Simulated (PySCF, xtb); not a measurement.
Si(H)2(OH)(OEt) (C₂H₈O₂Si), SMILES O[SiH2]OCC. One conformer was computed; it need not be the lowest.

Harmonic wavenumbers (cm⁻¹) from GFN2-xTB run with xtb at its own minimum, in rising order: 28, 84, 156, 208, 247, 312, 375, 561, 637, 741, 759, 775, 816, 829, 891, 1003, 1095, 1145, 1157, 1267, 1347, 1400, 1477, 1491, 1496, 2323, 2348, 2881, 2908, 3041, 3043, 3049, 3663.

Problem. What does PySCF 2.14.0 with PBE-D3(BJ)/def2-SVP give at its own minimum? (The exact figures need the calculation; the answer reports its results.)

Solution. 26, 83, 171, 251, 279, 320, 399, 623, 721, 757, 788, 821, 878, 901, 930, 956, 1084, 1112, 1131, 1258, 1326, 1367, 1403, 1424, 1448, 2185, 2193, 2912, 2958, 2977, 3074, 3074, 3760. Paired by order, the mean absolute difference is 45 cm⁻¹ and the zero-point energies are 62.3 and 62.3 kcal/mol.
